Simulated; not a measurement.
C₂HF₄, doublet, at a GFN2-xTB geometry. Base run: PBE0/pcseg-1.

Geometry (Å):
```xyz
7

F      1.2607    -1.2879    -0.5714
C      0.7137    -0.1170    -0.2565
F      1.4180     0.5028     0.6770
C     -0.7811    -0.0455    -0.2370
F     -1.2815    -0.1572     1.0219
F     -1.2179     1.1447    -0.7029
H     -1.2098    -0.8468    -0.8601
```
Charge 0, spin multiplicity 2.
Orbitals are unrestricted.
All else is at the program's defaults.

Each row names what was changed in the base input (with any setting that the change needs).

| change | basis functions | E (Eh) |
|---|---|---|
| base | 89 | -475.54134 |
| basis = cc-pVDZ-DK; relativity = spin-free X2C; nucleus = Gaussian | 89 | -476.04540 |
| basis = cc-pVDZ-DK; relativity = none | 89 | -475.63400 |
| basis = cc-pVDZ-DK; relativity = spin-free X2C | 89 | -476.04549 |
| basis = jorge-DZP-DKH; relativity = none | 95 | -475.73803 |
| basis = jorge-DZP-DKH; relativity = spin-free X2C | 95 | -476.14204 |
| basis = jorge-DZP-DKH; relativity = spin-free X2C; nucleus = Gaussian | 95 | -476.14194 |
| basis = cc-pVTZ-DK; relativity = spin-free X2C; nucleus = Gaussian | 194 | -476.20672 |
| basis = cc-pVTZ-DK; relativity = none | 194 | -475.79611 |
| basis = cc-pVTZ-DK; relativity = spin-free X2C | 194 | -476.20682 |

Absolute energies of different levels of theory aren't comparable as measures of quality.

The program warned in this series: the basis is contracted for relativity, which the run leaves out.

Basis sets contracted for a relativistic Hamiltonian are a mismatch without it, so the rows without relativity aren't non-relativistic limits. No row has spin-orbit coupling; sets with core potentials leave out the core electrons.
